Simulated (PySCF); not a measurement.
Gas-phase reaction: InCl₃ + 2 H₂ ⇌ InH₂Cl + 2 HCl

Method: PySCF energies plus ideal-gas RRHO corrections (1 bar). † marks an energy on the PBE0/def2-TZVP geometry and frequencies; other levels use their own. CCSD(T) freezes the core. All species are closed-shell singlets. In: scalar-relativistic def2 core potential, no spin-orbit coupling. InH₂Cl: computed as isolated molecules; such fragments, hydroxides, amides, oligomers or adducts are transient or little studied in the gas. CCSD(T) isn't extrapolated to the basis-set limit.

CCSD(T)/def2-SVP† gives ΔH°(298 K) = 173 kJ.

What do M06-2X/def2-TZVP†, LDA/def2-TZVP†, PBE/def2-SVP give?

M06-2X/def2-TZVP†: 210 kJ; LDA/def2-TZVP†: 153 kJ; PBE/def2-SVP: 171 kJ. For scale, ΔH°(298 K) is 173 kJ at this level, 176 kJ at ωB97M-V/def2-TZVP†, and runs from 153 to 210 kJ over the 18 levels computed.
